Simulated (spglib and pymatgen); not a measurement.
## K$_{5}$P$_{2}$Au structure problem

Data:

```cif
data_Au2K10P4
_chemical_formula_sum 'K10 P4 Au2'
_space_group_name_H-M_alt 'P 1'
_space_group_IT_number 1
_cell_length_a 5.65598
_cell_length_b 5.65598
_cell_length_c 18.71431
_cell_angle_alpha 90.000
_cell_angle_beta 90.000
_cell_angle_gamma 120.000
loop_
_space_group_symop_operation_xyz
  'x, y, z'
loop_
_atom_site_label
_atom_site_type_symbol
_atom_site_fract_x
_atom_site_fract_y
_atom_site_fract_z
_atom_site_occupancy
K1 K 0.00000 0.00000 0.85436 1
K2 K 0.00000 0.00000 0.14564 1
K3 K 0.00000 0.00000 0.35436 1
K4 K 0.00000 0.00000 0.64564 1
K5 K 0.33333 0.66667 0.75000 1
K6 K 0.66667 0.33333 0.25000 1
K7 K 0.33333 0.66667 0.54887 1
K8 K 0.66667 0.33333 0.45113 1
K9 K 0.66667 0.33333 0.04887 1
K10 K 0.33333 0.66667 0.95113 1
P1 P 0.33333 0.66667 0.12251 1
P2 P 0.66667 0.33333 0.87749 1
P3 P 0.66667 0.33333 0.62251 1
P4 P 0.33333 0.66667 0.37749 1
Au1 Au 0.66667 0.33333 0.75000 1
Au2 Au 0.33333 0.66667 0.25000 1
```

Question: What is the symmetry of this crystal? Give space group, standard cell and sites.

Answer: Hexagonal, point group 6/mmm, Pearson symbol hP16; the primitive cell holds 16 atoms. Sites, in one of the equivalent choices of origin:

Space group P6₃/mmc (No. 194); a = 5.6560 Å, b = 5.6560 Å, c = 18.7143 Å, α = 90.00°, β = 90.00°, γ = 120.00°

| atom | site | symmetry | x | y | z |
|---|---|---|---|---|---|
| K | 4e | 3m. | 0.0000 | 0.0000 | 0.1456 |
| K | 2d | -6m2 | 0.6667 | 0.3333 | 0.2500 |
| K | 4f | 3m. | 0.6667 | 0.3333 | 0.0489 |
| P | 4f | 3m. | 0.3333 | 0.6667 | 0.1225 |
| Au | 2c | -6m2 | 0.3333 | 0.6667 | 0.2500 |

Coordinates from mp-14624 of the Materials Project (computed, not measured). Worked out with spglib and pymatgen to 0.01 Å.
